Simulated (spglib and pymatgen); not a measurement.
Space group C2/c (No. 15); a = 20.587 Å, b = 5.629 Å, c = 7.904 Å, α = 90.00°, β = 110.15°, γ = 90.00°

```json
[
 {"atom": "Ce", "site": "8f", "symmetry": "1", "x": "0.1694", "y": "0.3837", "z": "0.4018"},
 {"atom": "Ce", "site": "8f", "symmetry": "1", "x": "0.0647", "y": "0.1367", "z": "0.6703"},
 {"atom": "Si", "site": "8f", "symmetry": "1", "x": "0.1718", "y": "0.1160", "z": "0.0594"},
 {"atom": "Si", "site": "4e", "symmetry": "2", "x": "0.0000", "y": "0.3572", "z": "0.2500"},
 {"atom": "Rh", "site": "8f", "symmetry": "1", "x": "0.0641", "y": "0.3675", "z": "0.0223"},
 {"atom": "Rh", "site": "8f", "symmetry": "1", "x": "0.2800", "y": "0.3530", "z": "0.1827"}
]
```

Q: Which lines does a powder of this crystal give with Cu Kα radiation (λ = 1.54184 Å)?

A: Simulated powder pattern, Cu Kα, λ = 1.54184 Å (kinematic, ideal powder, no thermal factors, no anomalous dispersion; the 30 strongest lines at most, above 1 %, up to 2θ = 90°):

| 2θ (°) | d (Å) | I/Imax (%) | hkl |
|---|---|---|---|
| 19.37 | 4.584 | 8.5 | (-1 1 1) |
| 24.71 | 3.603 | 48 | (-4 0 2) |
| 27.14 | 3.286 | 11 | (-5 1 1) |
| 28.14 | 3.171 | 16 | (-3 1 2) |
| 30.51 | 2.930 | 49 | (112) |
| 33.61 | 2.666 | 14 | (511) |
| 34.07 | 2.631 | 100 | (021) |
| 34.42 | 2.606 | 56 | (-7 1 1) |
| 35.21 | 2.549 | 73 | (402) |
| 36.24 | 2.479 | 13 | (710) |
| 36.84 | 2.439 | 65 | (-4 2 1) |
| 36.86 | 2.439 | 67 | (-7 1 2) |
| 37.22 | 2.416 | 43 | (800) |
| 37.72 | 2.385 | 95 | (-3 1 3) |
| 41.01 | 2.201 | 84 | (421) |
| 41.84 | 2.159 | 11 | (711) |
| 42.93 | 2.107 | 10 | (-7 1 3) |
| 48.93 | 1.862 | 31 | (-3 1 4) |
| 54.62 | 1.680 | 15 | (821) |
| 55.14 | 1.666 | 17 | (-11 1 3) |
| 57.57 | 1.601 | 10 | (423) |
| 60.00 | 1.542 | 21 | (-7 3 2) |
| 60.61 | 1.528 | 15 | (-3 3 3) |
| 66.44 | 1.407 | 18 | (040) |
| 66.98 | 1.397 | 13 | (115) |
| 69.09 | 1.359 | 15 | (-3 3 4) |
| 73.47 | 1.289 | 15 | (-14 2 1) |
| 73.89 | 1.283 | 15 | (-10 2 5) |
| 77.48 | 1.232 | 13 | (442) |
| 78.69 | 1.216 | 9.1 | (840) |

Coordinates from mp-1006390 of the Materials Project (computed, not measured). (spglib and pymatgen; tolerance 0.01 Å.)
